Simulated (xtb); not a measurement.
AlF, SMILES [F][Al] (connectivity only; charge and spin as stated), neutral, multiplicity 1. All values are semi-empirical tight-binding results from xtb (GFN2-xTB unless named), good for trends rather than for accurate numbers. Coordinates come from a GFN2-xTB optimisation.

Optimised geometry:

```xyz
2

Al     0.0000     0.0000    -0.6768
F      0.0000     0.0000     0.9776
```

For metal compounds this method's bond lengths and energies can be far off.

Q: Estimate the properties. (An estimate is asked for; the answer gives what the named calculation found.)

A: 
The point group as xtb finds it is C∞v and the orbital gap is 2.83 eV.

Computed atomic charges and the Wiberg bond orders between heavy atoms:
charges (e) Al1 0.27, F2 -0.27. Bond orders Al1–F2 1.30.
